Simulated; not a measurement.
**Sc on Ta(100): change of the work function**

Wanted: Δφ(θ) for Sc/Ta(100), starting from the hollow site.

Calculated with an electronic-structure code; plane-wave DFT, PBEsol, built-in PAW.

Most raw output is cut from this account.

**1. Set-up**

The cell holds 5 atoms: 5 Ta. Cell: a = 3.310 Å, b = 3.310 Å, c = 24.620 Å, α = 90.0°, β = 90.0°, γ = 90.0°. Vacuum lies along c.

Structure file:

```cif
data_structure
_symmetry_space_group_name_H-M 'P 1'
_symmetry_Int_Tables_number 1
_cell_length_a 3.3100
_cell_length_b 3.3100
_cell_length_c 24.6200
_cell_angle_alpha 90.000
_cell_angle_beta 90.000
_cell_angle_gamma 90.000
_cell_volume 269.74
loop_
_atom_site_label
_atom_site_type_symbol
_atom_site_fract_x
_atom_site_fract_y
_atom_site_fract_z
_atom_site_occupancy
Ta1 Ta 0.00000 0.00000 0.36556 1
Ta2 Ta 0.50000 0.50000 0.43278 1
Ta3 Ta 0.00000 0.00000 0.50000 1
Ta4 Ta 0.50000 0.50000 0.56722 1
Ta5 Ta 0.00000 0.00000 0.63444 1
```

**2. The clean slab**

The bare slab comes first, as the zero from which every change is counted. The two lowest layers are held at bulk places and the upper ones relax. The dipole correction removes the false field that a one-sided slab makes across the periodic vacuum, so each face gets a flat vacuum level of its own.

Input file input.yaml:

```yaml
crystal:
  lattice:
    - [3.31, 0.0, 0.0]
    - [0.0, 3.31, 0.0]
    - [0.0, 0.0, 24.62]
  atoms:
    - { symbol: Ta, position: [0.0, 0.0, 0.3655564582] }
    - { symbol: Ta, position: [0.5, 0.5, 0.4327782291] }
    - { symbol: Ta, position: [0.0, 0.0, 0.5] }
    - { symbol: Ta, position: [0.5, 0.5, 0.5672217709] }
    - { symbol: Ta, position: [0.0, 0.0, 0.6344435418] }
kpoints:
  mp_grid: { grid: [9, 9, 1] }
hamiltonian:
  xc: pbesol
scf:
  occupations: { method: fermi_dirac, width: 0.1 }
  convergence: { dr2_threshold: 1.0e-08 }
efield:
  axis: 3
  dipole_correction: true
  ramp_position: 0.97
  ramp_width: 0.06
relax:
  f_tol: 0.02
  max_steps: 60
  constraints: [{ sites: [0, 1] }]
output:
  write_potential: true
  write_density: true
  volumetric_format: npy
```

The run is started by

```console
$ dft run input.yaml --threads 4 --pin off --max-ram 12288MiB --backend cpu --events-out ev --progress --plain --runs-dir out
```

Run time: 15 s. Hardware: 4 threads of Arm Neoverse V2, shared host; peak memory 0.77 GiB; 57 s of CPU time.

Relaxation path:

```tsv
step	energy less that of the first step (eV)	largest force component (eV/Å)
1	0.0000	1.7408
2	-0.2045	1.0018
3	-0.2505	0.3044
4	-0.2617	0.0687
5	-0.2620	0.0045
```

Forces are held to the 8 operations that the run works with; a distortion that breaks them can't arise in this run.

The atoms that moved most (Å):

```tsv
atom	dx	dy	dz	length
Ta5	0.000	0.000	-0.296	0.296
Ta3	0.000	0.000	-0.035	0.035
Ta4	0.000	0.000	-0.034	0.034
```

Final coordinates:

```xyz
5
Lattice="3.3100 0.0000 0.0000 0.0000 3.3100 0.0000 0.0000 0.0000 24.6200" Properties=species:S:1:pos:R:3
Ta    0.0000    0.0000    9.0000
Ta    1.6550    1.6550   10.6550
Ta    0.0000    0.0000   12.2748
Ta    1.6550    1.6550   13.9315
Ta    0.0000    0.0000   15.3237
```

This step gave:

| Item | Value |
| --- | --- |
| energy at zero smearing | -49028.4752 eV |
| work function, upper face | 3.812 eV |
| work function, lower face | 4.039 eV |
| dipole along the normal | 0.01373 e·Å |
| step between the vacuum levels | -0.2268 eV |

Running mean over 1.655 Å of the planar mean; the ramp of the sawtooth is left out. Electron's electrostatic potential energy less the Fermi level against z:

z (Å), electron's electrostatic potential energy less the Fermi level (eV) and a bar from the least value:
```
      3.5        4.0 ##############################
      4.0        4.0 ##############################
      4.5        4.0 ##############################
      5.0        4.0 ##############################
      5.5        4.0 ##############################
      6.0        3.9 ##############################
      6.5        3.7 #############################
      7.0        3.1 ############################
      7.5        1.3 #########################
      8.0       -2.5 ##################
      8.5       -7.2 ##########
      9.0       -9.7 #####
      9.5      -10.2 ####
     10.0      -10.1 ####
     10.5      -10.0 ####
     11.0      -10.2 ####
     11.5      -10.4 ####
     12.0      -10.3 ####
     12.5      -10.1 ####
     13.0      -10.0 ####
     13.5      -10.2 ####
     14.0      -11.1 ##
     14.5      -12.4 
     15.0      -11.9 #
     15.5       -9.6 #####
     16.0       -5.6 ############
     16.5       -0.9 #####################
     17.0        2.1 ##########################
     17.5        3.2 #############################
     18.0        3.6 #############################
     18.5        3.7 #############################
     19.0        3.8 ##############################
     19.5        3.8 ##############################
     20.0        3.8 ##############################
     20.5        3.8 ##############################
     21.0        3.8 ##############################
     21.5        3.8 ##############################
```

The relaxation took 5 steps and lowered the energy by 0.26 eV; the largest force on the free atoms ends at 0.0045 eV/Å.

The work function of the upper face is 3.81 eV.

**3. Adsorbate added, k-mesh 3×3×1, coverage 0.111 ML**

System of this step: Sc/Ta(100). The cell holds 46 atoms: 45 Ta and 1 Sc. Cell: a = 9.930 Å, b = 9.930 Å, c = 27.019 Å, α = 90.0°, β = 90.0°, γ = 90.0°. Vacuum lies along c.

The clean slab as it ended is repeated in the plane and the adsorbate is set on one face; the cell's size fixes the coverage, and the k-mesh shrinks with it to keep the sampling density about even. Adsorbate and upper layers relax, since the dipole depends on the height.

Input file input.yaml:

```yaml
crystal:
  lattice:
    - [9.93, 0.0, 0.0]
    - [0.0, 9.93, 0.0]
    - [0.0, 0.0, 27.0194577289]
  atoms:
    - { symbol: Ta, position: [0.0, 0.0, 0.3330932874] }
    - { symbol: Ta, position: [0.1666666667, 0.1666666667, 0.394345442] }
    - { symbol: Ta, position: [0.0, 0.0, 0.4542947669] }
    - { symbol: Ta, position: [0.1666666667, 0.1666666667, 0.5156094148] }
    - { symbol: Ta, position: [0.0, 0.0, 0.5671375173] }
    - { symbol: Ta, position: [0.0, 0.3333333333, 0.3330932874] }
    - { symbol: Ta, position: [0.1666666667, 0.5, 0.394345442] }
    - { symbol: Ta, position: [0.0, 0.3333333333, 0.4542947669] }
[... 34 atom lines left out ...]
    - { symbol: Ta, position: [0.6666666667, 0.6666666667, 0.4542947669] }
    - { symbol: Ta, position: [0.8333333333, 0.8333333333, 0.5156094148] }
    - { symbol: Ta, position: [0.6666666667, 0.6666666667, 0.5671375173] }
    - { symbol: Sc, position: [0.1666666667, 0.1666666667, 0.6669067126] }
kpoints:
  mp_grid: { grid: [3, 3, 1] }
hamiltonian:
  xc: pbesol
scf:
  occupations: { method: fermi_dirac, width: 0.1 }
  convergence: { dr2_threshold: 1.0e-08 }
efield:
  axis: 3
  dipole_correction: true
  ramp_position: 0.97
  ramp_width: 0.06
relax:
  f_tol: 0.02
  max_steps: 60
  constraints:
    - { sites: [0, 1, 5, 6, 10, 11, 15, 16, 20, 21, 25, 26, 30, 31, 35, 36, 40, 41] }
output:
  bader: true
  write_potential: true
  write_density: true
  volumetric_format: npy
```

The job ended after 21 min (4 threads; peak memory 9 GiB; 85 min of CPU time).

Relaxation path:

```tsv
step	energy less that of the first step (eV)	largest force component (eV/Å)
1	0.0000	2.2483
2	-0.5868	2.2491
3	-1.0569	1.9672
4	-1.4116	1.4102
5	-1.6346	0.8609
6	-1.7318	0.2715
7	-1.7429	0.0780
8	-1.7457	0.0399
9	-1.7464	0.0079
```

The run keeps the 8 symmetry operations that it works with, so distortions that break them were not tested.

The atoms that moved most (Å):

```tsv
atom	dx	dy	dz	length
Sc46	0.000	0.000	-1.019	1.019
Ta5	-0.038	-0.038	0.030	0.061
Ta20	0.038	-0.038	0.030	0.061
Ta10	-0.038	0.038	0.030	0.061
Ta25	0.038	0.038	0.030	0.061
Ta4	0.000	0.000	0.056	0.056
Ta45	0.000	0.000	-0.014	0.014
Ta14	0.000	-0.006	-0.013	0.014
```

This step gave:

```
energy at zero smearing        : -443367.7225 eV
work function, upper face      : 3.491 eV
work function, lower face      : 4.044 eV
dipole along the normal        : 0.3010 e·Å
step between the vacuum levels : -0.5524 eV
```

Running mean over 1.655 Å of the planar mean; the ramp of the sawtooth is left out. The electron's electrostatic potential energy less the Fermi level by z:

z (Å), electron's electrostatic potential energy less the Fermi level (eV) and a bar from the least value:
```
        4        4.0 ##############################
        5        4.0 ##############################
        6        3.9 ##############################
        7        3.1 ############################
        8       -2.5 ##################
        9       -9.7 ####
       10      -10.1 ###
       11      -10.3 ###
       12      -10.3 ###
       13      -10.0 ###
       14      -11.1 #
       15      -11.8 
       16       -6.1 ###########
       17        1.0 ########################
       18        2.9 ############################
       19        3.4 #############################
       20        3.5 #############################
       21        3.5 #############################
       22        3.5 #############################
       23        3.5 #############################
```

The relaxation took 9 steps and lowered the energy by 1.7 eV; the largest force on the free atoms ends at 0.0079 eV/Å.

The covered face has 3.49 eV, -0.32 eV against the clean one; the bare back face has moved by +0.00 eV, a measure of how thin the slab is.

**4. The covered slab, k-mesh 5×5×1, coverage 0.25 ML**

System of this step: Sc/Ta(100). The cell holds 21 atoms: 20 Ta and 1 Sc. Its edges and angles: a = 6.620 Å, b = 6.620 Å, c = 27.019 Å, α = 90.0°, β = 90.0°, γ = 90.0°. Vacuum lies along c.

Another coverage, to see how the dipoles act on each other as their distance changes.

Input file input.yaml:

```yaml
crystal:
  lattice:
    - [6.62, 0.0, 0.0]
    - [0.0, 6.62, 0.0]
    - [0.0, 0.0, 27.0194577289]
  atoms:
    - { symbol: Ta, position: [0.0, 0.0, 0.3330932874] }
    - { symbol: Ta, position: [0.25, 0.25, 0.394345442] }
    - { symbol: Ta, position: [0.0, 0.0, 0.4542947669] }
    - { symbol: Ta, position: [0.25, 0.25, 0.5156094148] }
    - { symbol: Ta, position: [0.0, 0.0, 0.5671375173] }
    - { symbol: Ta, position: [0.0, 0.5, 0.3330932874] }
    - { symbol: Ta, position: [0.25, 0.75, 0.394345442] }
    - { symbol: Ta, position: [0.0, 0.5, 0.4542947669] }
    - { symbol: Ta, position: [0.25, 0.75, 0.5156094148] }
    - { symbol: Ta, position: [0.0, 0.5, 0.5671375173] }
    - { symbol: Ta, position: [0.5, 0.0, 0.3330932874] }
    - { symbol: Ta, position: [0.75, 0.25, 0.394345442] }
    - { symbol: Ta, position: [0.5, 0.0, 0.4542947669] }
    - { symbol: Ta, position: [0.75, 0.25, 0.5156094148] }
    - { symbol: Ta, position: [0.5, 0.0, 0.5671375173] }
    - { symbol: Ta, position: [0.5, 0.5, 0.3330932874] }
    - { symbol: Ta, position: [0.75, 0.75, 0.394345442] }
    - { symbol: Ta, position: [0.5, 0.5, 0.4542947669] }
    - { symbol: Ta, position: [0.75, 0.75, 0.5156094148] }
    - { symbol: Ta, position: [0.5, 0.5, 0.5671375173] }
    - { symbol: Sc, position: [0.25, 0.25, 0.6669067126] }
kpoints:
  mp_grid: { grid: [5, 5, 1] }
hamiltonian:
  xc: pbesol
scf:
  occupations: { method: fermi_dirac, width: 0.1 }
  convergence: { dr2_threshold: 1.0e-08 }
efield:
  axis: 3
  dipole_correction: true
  ramp_position: 0.97
  ramp_width: 0.06
relax:
  f_tol: 0.02
  max_steps: 60
  constraints: [{ sites: [0, 1, 5, 6, 10, 11, 15, 16] }]
output:
  bader: true
  dos: { projected: true, e_range: [-8, 4] }
  write_potential: true
  write_density: true
  volumetric_format: npy
  elf: true
```

It took 5.5 min on 4 threads; peak memory 4.4 GiB.

The steps of the relaxation:

```tsv
step	energy less that of the first step (eV)	largest force component (eV/Å)
1	0.0000	2.2079
2	-0.5701	2.2431
3	-1.0312	2.0074
4	-1.4003	1.5116
5	-1.6358	0.8865
6	-1.7375	0.2518
7	-1.7442	0.0311
8	-1.7445	0.0099
```

The run keeps the 8 symmetry operations that it works with, so distortions that break them were not tested.

The atoms that moved most (Å):

```tsv
atom	dx	dy	dz	length
Sc21	0.000	0.000	-1.018	1.018
Ta20	0.027	0.027	0.032	0.050
Ta10	-0.027	0.027	0.032	0.050
Ta15	0.027	-0.027	0.032	0.050
Ta5	-0.027	-0.027	0.032	0.050
Ta4	0.000	0.000	0.033	0.033
Ta9	0.000	0.000	-0.020	0.020
Ta14	0.000	0.000	-0.020	0.020
```

Final coordinates:

```xyz
21
Lattice="6.6200 0.0000 0.0000 0.0000 6.6200 0.0000 0.0000 0.0000 27.0195" Properties=species:S:1:pos:R:3
Ta    0.0000    0.0000    9.0000
Ta    1.6550    1.6550   10.6550
Ta    0.0065    0.0065   12.2621
Ta    1.6550    1.6550   13.9648
Ta   -0.0268   -0.0268   15.3557
Ta    0.0000    3.3100    9.0000
Ta    1.6550    4.9650   10.6550
Ta    0.0065    3.3035   12.2621
Ta    1.6550    4.9650   13.9110
Ta   -0.0268    3.3368   15.3557
Ta    3.3100    0.0000    9.0000
Ta    4.9650    1.6550   10.6550
Ta    3.3035    0.0065   12.2621
Ta    4.9650    1.6550   13.9110
Ta    3.3368   -0.0268   15.3557
Ta    3.3100    3.3100    9.0000
Ta    4.9650    4.9650   10.6550
Ta    3.3035    3.3035   12.2621
Ta    4.9650    4.9650   13.9191
Ta    3.3368    3.3368   15.3557
Sc    1.6550    1.6550   17.0016
```

Numbers from this step:

```yaml
energy_at_zero_smearing: -198225.2836 eV
work_function_upper_face: 3.127 eV
work_function_lower_face: 4.039 eV
dipole_along_the_normal: 0.2209 e·Å
step_between_the_vacuum_levels: -0.9119 eV
```

The density of states has structure finer than the step of the table below, so its rows give means over 0.25 eV, whole bins alone (the curve runs from -8 to 1.89 eV). Peaks (eV: height): -2.530: 68.0, -1.830: 47.3, -1.590: 46.3, -1.350: 47.0, -1.200: 47.4, -1.110: 50.5, 0.360: 49.2.

The density of states by energy, zero at the Fermi level; means over each step:

```tsv
energy (eV)	density of states (states/eV a cell)
-7.75	0
-7.50	0.601
-7.25	1.28
-7.00	1.23
-6.75	2.15
-6.50	1.33
-6.25	0.827
-6.00	1.51
-5.75	4.87
-5.50	2.14
-5.25	4.53
-5.00	1.96
-4.75	8.48
-4.50	3.89
-4.25	10.9
-4.00	14.1
-3.75	17.9
-3.50	17.6
-3.25	19.3
-3.00	21.7
-2.75	13.4
-2.50	19.7
-2.25	9.03
-2.00	11.6
-1.75	24.6
-1.50	36.2
-1.25	38.3
-1.00	29.1
-0.75	27.7
-0.50	27.7
-0.25	24.1
0.00	18.0
0.25	22.9
0.50	35.1
0.75	25.1
1.00	19.6
1.25	15.7
1.50	20.9
1.75	18.3
```

Projected DOS per atom over height of the atomic layer and energy from the Fermi level. Layers: Ta4 Ta4 Ta4 Ta4 Ta4 Sc from below.

Ten even steps from '_' (0.00 states/eV) to '@' (2.91 states/eV), each cell a mean:
```
==..::..--@@
--......--++
##::::::++##
##--::::==%%
==::::::--**
++--==--==--
++======**--
++++****++--
----..----__
::--::--::__
--------::__
::--------__
..::--::::__
....::::..__
__......____
____________
____________
____________
____________
____________
____________
____________
```
Columns: height of the atomic layer (Å) from 9 to 17.0 (not evenly spaced); rows upwards: energy from the Fermi level (eV) from -7.96 to 1.84.

Valence density in the ca plane at fractional y = 0.250, with atoms of Ta and Sc within 0.2 Å of it. It is the smooth field of the valence electrons, not physical close to the nuclei.

Ten steps, logarithmic in the rise over the least value, from '0' (0.0 e/Å³) to '9' (7.0 e/Å³), each cell a mean:
```
12233333333333333333222111000000000000000000
12233344433333345433221110000000000000000000
12233678743334678753221100000000000000000000
11234788863335788863211100000000000000000000
11235888863335888863211100000000000000000000
12234788853334788853221100000000000000000000
12233466543333466543221100000000000000000000
12233333333333333333222110000000000000000000
12233333333333333333322211000000000000000000
12233333333333333333322221100000000000000000
12233344433333345433333343210000000000000000
12233678753333578753334677520000000000000000
11234788863334788864335899731000000000000000
11235888863334788874335999841000000000000000
12234788853334688863334798630000000000000000
12233466543333466543333455310000000000000000
12233333333333333333332222100000000000000000
12233333333333333333322211100000000000000000
```
Columns run along c (16.0 Å, from fractional 0.30 to 0.89 of the cell), rows up along a (6.6 Å). Atoms in or near the plane, at fractional coordinates: Ta at (0.39, 0.25), Ta at (0.52, 0.25), Ta at (0.39, 0.75), Ta at (0.51, 0.75), Sc at (0.63, 0.25).

Electrostatic potential energy in the ca plane at fractional y = 0.250, with atoms of Ta and Sc within 0.2 Å of it. With pseudopotentials it is smooth inside the atoms' cores, unlike the true potential.

Ten even steps from '0' (-56 eV) to '9' (8 eV), each cell a mean:
```
99999999999999999999999999999999999999999999
99999877789999877789999999999999999999999999
99998532479998632478999999999999999999999999
99997300158997300158999999999999999999999999
99996200058996200058999999999999999999999999
99997410368997410368999999999999999999999999
99998755689998755689999999999999999999999999
99999988899999988899999999999999999999999999
99999999999999999999999999999999999999999999
99999999999999999999999999999999999999999999
99999877789999877789999877889999999999999999
99998532479998632468997534688999999999999999
99997300158997400158986200478999999999999999
99996200058997300047986100378999999999999999
99997410368998510268997412578999999999999999
99998755689998755689998766789999999999999999
99999988899999988899999888899999999999999999
99999999999999999999999999999999999999999999
```
Columns run along c (16.0 Å, from fractional 0.30 to 0.89 of the cell; values clipped at the 3rd and 97th percentile), rows up along a (6.6 Å). Atoms in or near the plane, at fractional coordinates: Ta at (0.39, 0.25), Ta at (0.52, 0.25), Ta at (0.39, 0.75), Ta at (0.51, 0.75), Sc at (0.63, 0.25).

ELF in the ca plane at fractional y = 0.250, with atoms of Ta and Sc within 0.2 Å of it. It is the smooth field of the valence electrons, not physical close to the nuclei.

Values, 10 rows by 16 columns, each cell a mean:
```
0.39 0.50 0.24 0.42 0.45 0.27 0.36 0.44 0.44 0.44 0.23 0.06 0.01 0.00 0.00 0.00
0.51 0.33 0.57 0.37 0.37 0.51 0.44 0.37 0.38 0.24 0.09 0.02 0.00 0.00 0.00 0.00
0.52 0.31 0.44 0.41 0.28 0.47 0.48 0.30 0.36 0.16 0.04 0.01 0.00 0.00 0.00 0.00
0.48 0.36 0.46 0.35 0.42 0.41 0.37 0.41 0.39 0.31 0.13 0.02 0.00 0.00 0.00 0.00
0.35 0.54 0.30 0.47 0.44 0.34 0.44 0.44 0.45 0.43 0.25 0.07 0.01 0.00 0.00 0.00
0.39 0.50 0.24 0.42 0.45 0.28 0.35 0.53 0.28 0.15 0.12 0.10 0.02 0.00 0.00 0.00
0.51 0.33 0.57 0.37 0.37 0.49 0.46 0.38 0.44 0.53 0.05 0.08 0.03 0.00 0.00 0.00
0.53 0.31 0.44 0.41 0.29 0.48 0.48 0.23 0.47 0.56 0.06 0.07 0.04 0.00 0.00 0.00
0.49 0.36 0.46 0.35 0.42 0.39 0.38 0.46 0.35 0.40 0.05 0.09 0.03 0.00 0.00 0.00
0.35 0.54 0.30 0.47 0.44 0.34 0.43 0.50 0.36 0.21 0.17 0.10 0.02 0.00 0.00 0.00
```
Columns run along c (16.0 Å, from fractional 0.30 to 0.89 of the cell), rows up along a (6.6 Å). Atoms in or near the plane, at fractional coordinates: Ta at (0.39, 0.25), Ta at (0.52, 0.25), Ta at (0.39, 0.75), Ta at (0.51, 0.75), Sc at (0.63, 0.25).

The relaxation took 8 steps and lowered the energy by 1.7 eV; the largest force on the free atoms ends at 0.0099 eV/Å.

By hand: a sheet of dipoles makes a step −p/(ε₀A) in the electron's potential. With e/ε₀ = 180.95 V·Å, p = 0.2209 e·Å and A = 43.82 Å², that is −180.95 × (0.2209) / 43.82 = -0.912 eV, and the two vacuum levels of the run differ by -0.912 eV.

The covered face has 3.13 eV, -0.69 eV against the clean one; the bare back face has moved by +0.00 eV, a measure of how thin the slab is.

(Part 1 of 2 ends here.)

[Logs are printed without paths, hosts, clocks, repeated set-up lines and the standing remarks that a program may print on its own settings, such as how far it seeks lower states.]

[Hosts, paths, dates, database ids (printed as entryN), source tags and the programs' standing remarks are cut or masked in the printed files.]

[Maps of the electrostatic potential energy from the program leave out the sawtooth potential of an applied field or a dipole correction, so their vacuum need not be flat; planar profiles and work functions include it.]

[The density of states shown here was stored with 400 of the rows of the run's finer table, so its peaks can read low, often by over a quarter, or be missed, and its means over a window can be off by a tenth or more.]
